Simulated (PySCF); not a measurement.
Gas-phase reaction: 4 SiH2F → 2 SiH2F2 + SiH4 + Si

Energies from PySCF, thermal terms from the rigid-rotor harmonic-oscillator model, ideal gas at 1 bar. † marks an energy on the PBE0/def2-TZVP geometry and frequencies; other levels use their own. MP2 and CCSD(T) freeze the core. Open shells (unrestricted): SiH2F (multiplicity 2), Si (multiplicity 3); the rest are closed-shell singlets. Spin-orbit splitting is ignored; it lowers the true energy and changes the entropy of Si. B3LYP is the form with VWN-RPA correlation. SiH2F: computed as isolated molecules; such fragments, hydroxides, amides, oligomers or adducts are transient or little studied in the gas. MP2 isn't extrapolated to the basis-set limit. CCSD(T) isn't extrapolated to the basis-set limit.

| level | ΔH°(298 K), kJ |
|---|---|
| B3LYP/def2-TZVP† | ___ |
| CCSD(T)/def2-SVP† | ___ |
| M06-2X/def2-TZVP† | -305 |
| MP2/def2-SVP† | -344 |
| PBE/def2-SVP | -279 |
| PBE/def2-TZVP† | -271 |
| PBE0/def2-QZVP† | ___ |
| PBE0/def2-SVP† | -297 |
| r2SCAN/def2-TZVP† | ___ |
| LDA/def2-TZVP† | -295 |
| ωB97X-V/def2-TZVP† | -323 |

### Question
Some entries are withheld; supply them.

### Answer

- B3LYP/def2-TZVP†, ΔH°(298 K), kJ: -301
- CCSD(T)/def2-SVP†, ΔH°(298 K), kJ: -357
- PBE0/def2-QZVP†, ΔH°(298 K), kJ: -284
- r2SCAN/def2-TZVP†, ΔH°(298 K), kJ: -271
